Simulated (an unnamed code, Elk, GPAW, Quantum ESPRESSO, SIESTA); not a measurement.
# MnPt₂ (P1, 3 atoms in the cell) computed with different codes at matched settings

Self-consistent single point.

```
CELL_PARAMETERS angstrom
      2.85840     0.00000     0.00000
     -1.42920     2.47545     0.00000
      0.00000     0.00000     6.53250
ATOMIC_POSITIONS crystal
  Mn 0.01211 0.00751 0.99741
  Pt 0.33194 0.67122 0.68302
  Pt 0.65595 0.32127 0.31957
```
Moments meant for the start (each program seeds them in its own way; μB, in the order of the atoms Mn Pt Pt): 4.0 1.0 1.0.

All programs got the same cell, k-point mesh and kind of occupations, and the same starting moments (in the unnamed code's words: kpoints.mp_grid.grid = 6 6 3; magnetization.spin_polarized = true; scf.occupations.method = gaussian; scf.occupations.width = 0.272 eV); potentials, basis and cutoffs are each program's usual ones.

```csv
code,model,pressure (GPa),largest force (eV/Å),size of the net moment (μB/atom),k-points,cutoff
SIESTA,"GGA PBEsol, numerical atomic orbitals DZP, PseudoDojo PBEsol standard norm-conserving potentials (rewritten from UPF to PSML)",-11.18,0.329,1.50,60,grid 400 Ry
Elk,"PBEsol, all-electron FP-LAPW, Elk's shipped species files, default APW+lo basis",–,–,1.43,108,rgkmax 7
GPAW,"PBEsol, GPAW PAW datasets PBEsol (made by gpaw-setup)",-9.94,0.315,1.44,56,850 eV
unnamed code,"PBEsol, PAW files made with PBE",-10.39,0.308,1.45,56,default
Quantum ESPRESSO,"PBEsol, GBRV 1.5 ultrasoft (PBESOL) pseudopotentials",-10.43,0.307,1.47,56,50 Ry
```

Size of the force on each atom (eV/Å):

| code | Mn1 | Pt2 | Pt3 |
|---|---|---|---|
| SIESTA | 0.329 | 0.137 | 0.199 |
| GPAW | 0.315 | 0.085 | 0.241 |
| unnamed code | 0.308 | 0.046 | 0.292 |
| Quantum ESPRESSO | 0.307 | 0.052 | 0.275 |

A dash marks a value that a program does not give, or that is left out as unsure.

The spread over the programs that give each value: pressure within 1.24 GPa; largest force within 0.022 eV/Å; size of the net moment within 0.07 μB/atom.

The starting cell comes from a database of computed structures (which also holds hypothetical and non-ambient phases and stackings), without a prior relaxation at this level. Its atoms were displaced at random from the sites of space group no. 164. On the unnamed code's run: Spin-orbit coupling is off. With one magnetic atom in the cell only a parallel order is possible. In the base run, with a pressure of about -10 GPa the cell is away from its equilibrium volume at this level. Without a gap this mesh is coarse (it stands for a supercell whose shortest vector is 17 Å).

Task: Why do the programs differ, and what cannot be compared?

Result: Differences of this kind can come from the potentials, where these differ, and from what each basis and cutoff leave unconverged. The valence holds different numbers of electrons (SIESTA 51, GPAW 47, the unnamed code 51, Quantum ESPRESSO 47). The zero of total energies and Fermi levels follows the potentials and each program's conventions, so they are not compared here. SIESTA uses small atom-centred bases, whose incompleteness enters pressures, forces and empty levels differently from a plane-wave cutoff. Elk treats all electrons, but the usual bases taken here (sphere radii, linearisation, local orbitals, empty states) were not tested for convergence, so the values are no reference for the others. The unnamed code's pressure is given at a fixed set of plane waves, as the other plane-wave codes print theirs; with its correction for the finite basis it is -10.28 GPa. Site moments depend on each program's spheres or projections; the total moment of the cell does not. The programs reduce the same mesh by symmetry to different extents, which changes the work and not the result.

Left out of this page: ABINIT and FLEUR (stopped by limits of time or memory).

Keys are those of the unnamed code.
